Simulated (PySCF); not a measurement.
Gas-phase reaction: 2 SnH3F ⇌ SnF2 + 4 H + SnH2

Method: PySCF energies plus ideal-gas RRHO corrections (1 bar). † marks an energy on the PBE0/def2-TZVP geometry and frequencies; other levels use their own. CCSD(T) freezes the core. Open shells (unrestricted): H (multiplicity 2); the rest are closed-shell singlets. Sn: scalar-relativistic def2 core potential, no spin-orbit coupling. SnH3F, SnH2: computed as isolated molecules; such fragments, hydroxides, amides, oligomers or adducts are transient or little studied in the gas. CCSD(T) isn't extrapolated to the basis-set limit.

```
level              ΔH°(298 K), kJ
-----------------  --------------
CCSD(T)/def2-SVP†             874
PBE/def2-SVP                  837
PBE0/def2-TZVP                  ?
r2SCAN/def2-TZVP†               ?
LDA/def2-TZVP†                982
```

What belongs in the gaps?


- PBE0/def2-TZVP, ΔH°(298 K), kJ: 871
- r2SCAN/def2-TZVP†, ΔH°(298 K), kJ: 893
